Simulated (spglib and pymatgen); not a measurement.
Sr2TlBr5 structure problem

The cell below is in an arbitrary setting: basis, origin, orientation and order of atoms are not standard.

```
Sr2TlBr5
1.0
   17.73343     0.97628     4.58645
   -1.20848    -7.36502    10.08324
   15.13070     0.99027    -4.40500
Br Sr Tl
20 8 4
Direct
  0.92914   0.42006   0.17648
  0.05894   0.03046   0.94988
  0.59174   0.93626   0.41228
  0.28954   0.55546   0.62358
  0.03034   0.74206   0.56938
  0.59004   0.49916   0.09978
  0.60414   0.74506   0.00148
  0.64594   0.89256   0.57778
  0.36114   0.41126   0.73858
  0.14834   0.94106   0.36048
  0.04654   0.22166   0.36068
  0.25484   0.83436   0.93498
  0.50234   0.02566   0.00168
  0.62094   0.45796   0.66818
  0.02974   0.50876   0.69398
  0.72154   0.54666   0.18568
  0.62034   0.22466   0.79278
  0.39584   0.13236   0.42718
  0.06064   0.46756   0.26238
  0.00474   0.07416   0.78438
  0.49924   0.55956   0.01278
  0.52774   0.77976   0.80028
  0.47734   0.83016   0.35068
  0.17334   0.13656   0.01148
  0.15144   0.40716   0.34938
  0.12294   0.18696   0.56188
  0.01024   0.54836   0.99058
  0.64044   0.41836   0.37158
  0.69224   0.12226   0.48498
  0.02224   0.78066   0.31338
  0.62844   0.18606   0.04878
  0.95844   0.84446   0.87718
```

Problem. What is the symmetry of this crystal? Give space group, standard cell and sites.

Solution. Monoclinic, point group 2/m, Pearson symbol mP32; the primitive cell holds 32 atoms. Sites, in one of the equivalent choices of origin:

Space group P2₁/c (No. 14); a = 9.361 Å, b = 8.352 Å, c = 13.400 Å, α = γ = 90.00°, β = 90.11°

```
atom  site  symmetry       x       y       z
----  ----  --------  ------  ------  ------
Sr      4e         1  0.0012  0.4748  0.1784
Sr      4e         1  0.2499  0.4294  0.4944
Tl      4e         1  0.5058  0.4681  0.1708
Br      4e         1  0.5363  0.3346  0.4067
Br      4e         1  0.7805  0.1676  0.1834
Br      4e         1  0.2298  0.1919  0.2173
Br      4e         1  0.2193  0.0447  0.4976
Br      4e         1  0.0405  0.8375  0.0992
```

Structure: Materials Project mp-1208773, relaxed with DFT. (spglib and pymatgen; tolerance 0.01 Å.)
